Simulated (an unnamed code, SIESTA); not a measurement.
# One structure in several programs: ScAl (P1, 2 atoms in the cell)

Relaxation of cell and atoms.

```yaml
crystal:
  lattice:
    - [3.37035, 0.00000, 0.00000]
    - [0.00000, 3.37035, 0.00000]
    - [0.00000, 0.00000, 3.37035]
  atoms:
    - { symbol: Sc, position: [0.50347, 0.49080, 0.50415] }
    - { symbol: Al, position: [0.99653, 0.00920, 0.99585] }
```

Shared settings, as the unnamed code writes them: kpoints.mp_grid.grid = 9 9 9; scf.occupations.method = gaussian; scf.occupations.width = 0.0147 Ry. Potentials and cutoffs stand in the table.

```
code                                                                                                                       model  final volume (Å³/atom)       cutoff
------  ------------------------------------------------------------------------------------------------------------------------  ----------------------  -----------
SIESTA  LDA PW92, numerical atomic orbitals DZP, PseudoDojo LDA standard norm-conserving potentials (rewritten from UPF to PSML)                   17.84  grid 400 Ry
unnamed                                                                                      LDA (PW92), PAW files made with PBE                   18.09      default
```

The spread over the programs that give each value: final volume within 0.25 Å³/atom.

SIESTA uses small atom-centred bases, whose incompleteness enters pressures, forces and empty levels differently from a plane-wave cutoff. The programs treat the finite-basis stress differently while the cell relaxes: the unnamed code adds an estimate of it.

The starting cell comes from a database of computed structures (which also holds hypothetical and non-ambient phases and stackings), without a prior relaxation at this level. Its atoms were displaced at random from the sites of space group no. 221.

Keys are those of the unnamed code.
